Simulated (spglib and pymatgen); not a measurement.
CaGa₃Ni₂ in Cmcm

Space group Cmcm (No. 63); a = 9.7861 Å, b = 7.7710 Å, c = 5.0969 Å, α = 90.00°, β = 90.00°, γ = 90.00°

| atom | site | symmetry | x | y | z |
|---|---|---|---|---|---|
| Ca | 4c | m2m | 0.0000 | 0.3426 | 0.2500 |
| Ga | 8g | ..m | 0.3097 | 0.2217 | 0.2500 |
| Ga | 4c | m2m | 0.0000 | 0.0556 | 0.7500 |
| Ni | 8e | 2.. | 0.2077 | 0.0000 | 0.0000 |

In the conventional cell, repeated periodically, the Ga atom at (0.0000, 0.0556, 0.7500) of the first cell is removed; no atom relaxes.

Q: What space group results, and how do the sites split?

A: Orthorhombic, point group mm2 (order 4, from 8), Pearson symbol oP23. (No energy is implied.) Sites in one of the equivalent settings:

Space group Pmm2 (No. 25); a = 5.097 Å, b = 9.786 Å, c = 7.771 Å, α = 90.00°, β = 90.00°, γ = 90.00°

```
atom  site  symmetry       x       y       z
----  ----  --------  ------  ------  ------
Ca      1b       mm2  0.0000  0.5000  0.1574
Ca      1d       mm2  0.5000  0.5000  0.8426
Ga      2h       m..  0.5000  0.3097  0.2217
Ga      2g       m..  0.0000  0.3097  0.7783
Ga      1d       mm2  0.5000  0.5000  0.4444
Ga      1b       mm2  0.0000  0.5000  0.5556
Ni      4i         1  0.2500  0.2077  0.0000
Ca      1a       mm2  0.0000  0.0000  0.6574
Ca      1c       mm2  0.5000  0.0000  0.3426
Ga      2h       m..  0.5000  0.1903  0.7217
Ga      2g       m..  0.0000  0.1903  0.2783
Ga      1c       mm2  0.5000  0.0000  0.9444
Ni      4i         1  0.2500  0.2923  0.5000
```

Structure: Materials Project mp-11431, relaxed with DFT. Worked out with spglib and pymatgen to 0.01 Å.
